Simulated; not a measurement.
Run on a (001) slab of GaN (cut from a parent of space group no. 186; 8 atoms in the cell): relaxation of the atoms.

Computed with PBE, PAW files (plane waves).

```
GaN
1.0
    3.21208     0.00000     0.00000
   -1.60604     2.78174     0.00000
    0.00000     0.00000    23.82650
Ga N
4 4
Direct
  0.00000   0.00000   0.59621
  0.00000   0.00000   0.37638
  0.66667   0.33333   0.48637
  0.33333   0.66667   0.70621
  0.00000   0.00000   0.51363
  0.00000   0.00000   0.29379
  0.66667   0.33333   0.40420
  0.33333   0.66667   0.62404
```

Reference input (self-consistent single point, DFT, PBE, plane waves, PAW files): basis.ecutwfc = 420 eV; kpoints.mp_grid.grid = 6 6 1; hamiltonian.xc = pbe; hamiltonian.pseudopotentials = {kind: paw} (the program's default PAW files); scf.occupations.method = cold; scf.occupations.width = 0.05 eV. This run's input differs from it in these lines:

```diff
@@ -23,2 +23,3 @@
   occupations: { method: cold, width: 0.05 }
+relax: {}
 output:
```

Log, with long lists cut:

```
   [... SCF lines of the steps left out ...]
relax step   1: F+E_penalty+E_count = -16665.10256620 eV  Δ(F+E_penalty+E_count) = +0.000e0 eV  max|allowed force component| = 7.544e-1 eV/Å  Δτ_max = 0.0000 Å  (19 SCF iters, dr2 threshold 2.50e-6 eV, accepted)
relax step   2: F+E_penalty+E_count = -16665.13202787 eV  Δ(F+E_penalty+E_count) = -2.946e-2 eV  max|allowed force component| = 3.362e-1 eV/Å  Δτ_max = 0.0431 Å  (8 SCF iters, dr2 threshold 3.56e-5 eV, accepted)
relax step   3: F+E_penalty+E_count = -16665.13819256 eV  Δ(F+E_penalty+E_count) = -6.165e-3 eV  max|allowed force component| = 6.346e-2 eV/Å  Δτ_max = 0.0098 Å  (11 SCF iters, dr2 threshold 7.06e-6 eV, accepted)
relax step   4: F+E_penalty+E_count = -16665.13836474 eV  Δ(F+E_penalty+E_count) = -1.722e-4 eV  max|allowed force component| = 1.646e-2 eV/Å  Δτ_max = 0.0022 Å  (5 SCF iters, dr2 threshold 2.52e-7 eV, accepted)
relax step   5: F+E_penalty+E_count = -16665.13838327 eV  Δ(F+E_penalty+E_count) = -1.853e-5 eV  max|allowed force component| = 1.727e-3 eV/Å  Δτ_max = 0.0008 Å  (5 SCF iters, accepted)
the relaxation is at rest under the 6 symmetry operations that the run kept from its start: a minimum is not shown …
Stability not checked (fill_not_monotonic)
Free energy (F): -16665.138383 eV
Internal energy: -16665.135140 eV  (E = F + TS)
E sigma→0 (E₀):  -16665.137302 eV
Entropy (-TS):   -0.003243 eV (-0.405 meV/atom)
Fermi energy:    0.680167 eV
--- Forces (eV/Å), atoms counted from 1 ---
  atom   1  Ga     0.00000000     0.00000000     0.00140620
   [... lines left out ...]
    - { symbol: N, position: [2.8785607850875637e-34, 4.55794398351387e-34, 0.5146452617263396] }
    - { symbol: N, position: [1.366672749832262e-33, -7.44271675057491e-34, 0.292773633121662] }
    - { symbol: N, position: [0.6666666666666667, 0.3333333333333333, 0.40431589710410887] }
    - { symbol: N, position: [0.33333333333333337, 0.6666666666666667, 0.6246167888096631] }
```

The run converged. 

Summary of the result:
```
Item                                                      Value
-----------------------------------------------  --------------
Free energy E − TS (on the zero of these files)  -16665.1384 eV
Fermi level (on the code's own zero)                    0.68 eV
Pressure averaged over the cell with its vacuum       -1.40 GPa
Largest force (vector length)                        0.002 eV/Å
Relaxation steps                                              5
```

The starting cell was generated: these elements placed on a structure prototype, without a prior relaxation; it need not be a known phase or ordering of this composition. The slab is cut from that crystal, and its faces start unrelaxed. Its lattice was rescaled in the plane by a random factor within 2.5 % of one. Spin polarisation is off, though cut faces can carry moments; the slab shows no gap. The two faces of this cut differ, and no dipole correction was used. The relaxation keeps the symmetry of its start, so its end need not be a minimum.

Keys are those of the program.
